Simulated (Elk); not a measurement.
```
CELL_PARAMETERS angstrom
      2.00259    -7.46682     0.00000
      2.00259     7.46682     0.00000
      0.00000     0.00000     3.84018
ATOMIC_POSITIONS crystal
  La 0.63265 0.36114 0.49340
  La 0.36622 0.63907 0.50186
  Cd 0.00025 0.00027 0.99647
  Ni 0.79554 0.20033 0.00351
  Ni 0.20534 0.79919 0.00477
```

Method: PBEsol, all-electron FP-LAPW, Elk's shipped species files, default APW+lo basis (Elk).

The set-up and first iterations of an Elk log for La2CdNi2 (P1, 5 atoms in the cell):

```
│ Elk code version 10.2.4 │

All units are atomic (Hartree, Bohr, etc.)

│ Ground-state run starting from atomic densities │

Lattice vectors :
   3.784346641      -14.11023538       0.000000000
   3.784346641       14.11023538       0.000000000
   0.000000000       0.000000000       7.256888471

Unit cell volume      :    775.0069782
Brillouin zone volume :   0.3200619097

Muffin-tin inner radius fraction :   0.1000000000E-01

Nuclei treated as point charges

Species :    1 (La)
 parameters loaded from : La.in
 name : lanthanum
 nuclear charge    :   -57.00000000
 electronic charge :    57.00000000
 atomic mass :    253209.2364
 muffin-tin radius :    2.520000000
 number of radial points in muffin-tin :    697
 atomic positions (lattice), magnetic fields (Cartesian) :
   1 :   0.63239200  0.36086800  0.49692800    0.00000000  0.00000000  0.00000000
   2 :   0.36596700  0.63880400  0.50538300    0.00000000  0.00000000  0.00000000

   [... lines left out ...]

Muffin-tin radius times maximum |G+k| :    7.000000000
 using average radius
Maximum |G+k| for APW functions       :    2.991452991
Maximum (1/2)|G+k|²                   :    4.474395500
Maximum |G| for potential and density :    12.00000000
 potential will be trimmed for |G| > 2 gkmax
Constant for pseudocharge density :    8
Radial integration step length :    4

G-vector grid sizes :     56    56    28
Number of G-vectors :    22577

Maximum angular momentum used for
 APW functions                      :    8
 outer part of muffin-tin           :    6
 inner part of muffin-tin           :    1

Total nuclear charge    :   -218.0000000
Total core charge       :    146.0000000
Total valence charge    :    72.00000000
Total excess charge     :    0.000000000
Total electronic charge :    218.0000000

Effective Wigner radius, rₛ :   0.9467896535

Number of empty states         :   20
Total number of valence states :   56
Total number of core states    :  146

Total number of local-orbitals :   77

Exchange-correlation functional :     22     0     0
 PBEsol, Phys. Rev. Lett. 100, 136406 (2008)
 gradient requirement :    1
 generalised gradient approximation (GGA)

Smearing type :    3
 Fermi-Dirac
Smearing width :   0.3674930000E-02
Effective electronic temperature (K) :    1160.451112

Mixing type :    3
 Broyden mixing, J. Phys. A: Math. Gen. 17, L317 (1984)

Kohn-Sham potential initialised from atomic data
│ Self-consistent loop started │
│ Loop number : 1 │
 total energy                :     -25669.4586349
│ Loop number : 2 │
 total energy                :     -25667.0664804
RMS change in Kohn-Sham potential (target) :   0.6640048573     (  0.1000000000E-05)
Absolute change in total energy (target)   :    2.392154512     (  0.1000000000E-03)
│ Loop number : 3 │
 total energy                :     -25657.0599647
RMS change in Kohn-Sham potential (target) :   0.4399782020     (  0.1000000000E-05)
Absolute change in total energy (target)   :    10.60455426     (  0.1000000000E-03)
│ Loop number : 4 │
 total energy                :     -25644.2476795
RMS change in Kohn-Sham potential (target) :   0.2543003722     (  0.1000000000E-05)
Absolute change in total energy (target)   :    15.46342384     (  0.1000000000E-03)
│ Loop number : 5 │
 total energy                :     -25641.5768046
RMS change in Kohn-Sham potential (target) :   0.2463755249     (  0.1000000000E-05)
Absolute change in total energy (target)   :    6.536730806     (  0.1000000000E-03)
│ Loop number : 6 │
 total energy                :     -25631.4495015
RMS change in Kohn-Sham potential (target) :   0.1210883410     (  0.1000000000E-05)
Absolute change in total energy (target)   :    11.76148586     (  0.1000000000E-03)
│ Loop number : 7 │
 total energy                :     -25616.6125134
RMS change in Kohn-Sham potential (target) :   0.1143503220     (  0.1000000000E-05)
   [... lines left out ...]
```

Question: How does the run end?

Answer: The run ended unconverged after 100 iterations. It gives no final result for the task that was set. The log goes on:

```
 total energy                :     -25637.9008232
RMS change in Kohn-Sham potential (target) :   0.3934150618     (  0.1000000000E-05)
   [... lines left out ...]
RMS change in Kohn-Sham potential (target) :   0.3966375950E-01 (  0.1000000000E-05)
Absolute change in total energy (target)   :    5.426620080     (  0.1000000000E-03)
│ Loop number : 98 │
 total energy                :     -25624.4149568
RMS change in Kohn-Sham potential (target) :   0.3715170164E-01 (  0.1000000000E-05)
Absolute change in total energy (target)   :    4.675801666     (  0.1000000000E-03)
│ Loop number : 99 │
 total energy                :     -25615.9436113
RMS change in Kohn-Sham potential (target) :   0.6438111391E-01 (  0.1000000000E-05)
Absolute change in total energy (target)   :    7.302395094     (  0.1000000000E-03)
│ Loop number : 100 │
Reached self-consistent loops maximum

Energies :
 Fermi                       :     0.310747844692
 total energy                :     -25624.7599597

Density of states at Fermi energy :    131.4352910
 (states/Hartree/unit cell)

Estimated indirect band gap :   0.1228989098E-03
 from k-point     36 to k-point     45
Estimated direct band gap   :   0.3795664117E-02
 at k-point     33

Charges :
 core                        :    146.0000000
 valence                     :    72.00000000
 interstitial                :    10.56080093
 muffin-tins (core leakage)
  species :    1 (La)
   atom    1                 :    53.92384008     (  0.9949366521E-03)
   atom    2                 :    53.90845923     (  0.9959812843E-03)
  species :    2 (Cd)
   atom    1                 :    46.09111955     (  0.9733380976E-03)
  species :    3 (Ni)
   atom    1                 :    26.76118574     (  0.1023601665E-02)
   atom    2                 :    26.75459447     (  0.1024589632E-02)
 total in muffin-tins        :    207.4391991
 total calculated charge     :    217.9957837
 total charge                :    218.0000000
 error                       :   0.4216266912E-02

│ Self-consistent loop stopped │
```

The starting cell comes from a database of computed structures (which also holds hypothetical and non-ambient phases and stackings), without a prior relaxation at this level. Its atoms were displaced at random from the sites of space group no. 65. Values depend on the basis (sphere radii, cutoffs, local orbitals), which need not be converged.

The run was DFT, PBEsol, all-electron FP-LAPW, Elk's shipped species files, default APW+lo basis. Main settings of its input:

- xctype = 22
- swidth = 0.00367493 Ha
- ngridk = 4 4 4
- rmtscf = 0.9
- maxscl = 100
